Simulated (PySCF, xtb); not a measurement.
CF3I, SMILES IC(F)(F)F.

Harmonic wavenumbers (cm⁻¹) from GFN2-xTB (xtb 6.7.1) at its own minimum, in rising order: 255, 255, 275, 477, 477, 660, 1017, 1112, 1112.

Question: What does PBE0-D3(BJ)/def2-SVP run with PySCF 2.14.0 give at its own minimum? (Estimate from the structure and the level; the computed values follow.)

Answer: 272, 272, 285, 552, 552, 767, 1105, 1281, 1281. Paired by order, the mean absolute difference is 80 cm⁻¹ and the zero-point energies are 8.1 and 9.1 kcal/mol.
